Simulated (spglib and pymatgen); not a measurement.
Simulated powder pattern, Cu Kα1, λ = 1.54056 Å (kinematic, ideal powder, no thermal factors, no anomalous dispersion; the 14 strongest lines at most, above 1 %, up to 2θ = 90°):

```tsv
2θ (°)	I/Imax (%)
18.39	15
27.85	62
28.16	100
34.10	18
37.28	65
41.01	34
44.59	82
49.00	19
55.92	12
57.30	11
57.55	20
58.23	13
71.81	16
82.07	12
```

Q: Pick the candidate that matches the pattern.
(A) Li2BF5, I4₁/amd, origin choice 1 (No. 141), a = b = 5.2541 Å, c = 12.1064 Å, α = β = γ = 90.00°
(B) LiAuF6, R-3, hexagonal axes (No. 148), a = b = 4.9380 Å, c = 13.5589 Å, α = β = 90.00°, γ = 120.00°
(C) LiTaF6, R-3, hexagonal axes (No. 148), a = b = 5.1693 Å, c = 13.5780 Å, α = β = 90.00°, γ = 120.00°
(D) LiBH4, P6₃mc (No. 186), a = b = 4.2028 Å, c = 7.4201 Å, α = β = 90.00°, γ = 120.00°

A: A, Li2BF5, I4₁/amd, origin choice 1 (No. 141), a = b = 5.2541 Å, c = 12.1064 Å, α = β = γ = 90.00°

Other candidates: LiTaF6, DFT-relaxed, Materials Project mp-1080679; LiBH4, DFT-relaxed, Materials Project mp-2659898; LiAuF6, DFT-relaxed, Materials Project mp-1079483.

Coordinates from mp-1188485 of the Materials Project (computed, not measured). (spglib and pymatgen; tolerance 0.01 Å.)
